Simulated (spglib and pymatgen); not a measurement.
Space group P4/mmm (No. 123); a = 4.6706 Å, b = 4.6706 Å, c = 7.5631 Å, α = 90.00°, β = 90.00°, γ = 90.00°

| atom | site | symmetry | x | y | z |
|---|---|---|---|---|---|
| Nd | 1a | 4/mmm | 0.0000 | 0.0000 | 0.0000 |
| In | 1c | 4/mmm | 0.5000 | 0.5000 | 0.0000 |
| In | 4i | 2mm. | 0.0000 | 0.5000 | 0.3055 |
| Rh | 1b | 4/mmm | 0.0000 | 0.0000 | 0.5000 |

Which lines does a powder of this crystal give with Mo Kα radiation (λ = 0.71073 Å)?

Simulated powder pattern, Mo Kα, λ = 0.71073 Å (kinematic, ideal powder, no thermal factors, no anomalous dispersion; the 30 strongest lines at most, above 1 %, up to 2θ = 45°):

```tsv
2θ (°)	I/Imax (%)	hkl
8.73	7.8	(100)
10.26	4.1	(101)
13.49	31	(111)
13.89	5.2	(102)
16.21	15	(003)
16.43	100	(112)
17.51	56	(200)
20.43	6.5	(113)
21.67	4.5	(004)
22.41	2.8	(212)
23.94	21	(203)
24.85	21	(220)
25.02	4.7	(114)
27.99	8.3	(204)
28.38	7.9	(311)
29.81	11	(223)
29.94	35	(312)
29.95	13	(115)
32.38	3.1	(313)
32.51	2.3	(205)
33.20	4.8	(224)
35.44	6.7	(400)
35.55	3.1	(314)
37.37	5.8	(206)
39.19	4.3	(403)
39.29	7.1	(332)
39.30	10	(315)
39.79	9.0	(420)
41.55	4.0	(226)
43.22	6.1	(423)
```

Coordinates from mp-510564 of the Materials Project (computed, not measured). Analysis: spglib and pymatgen, 0.01 Å.
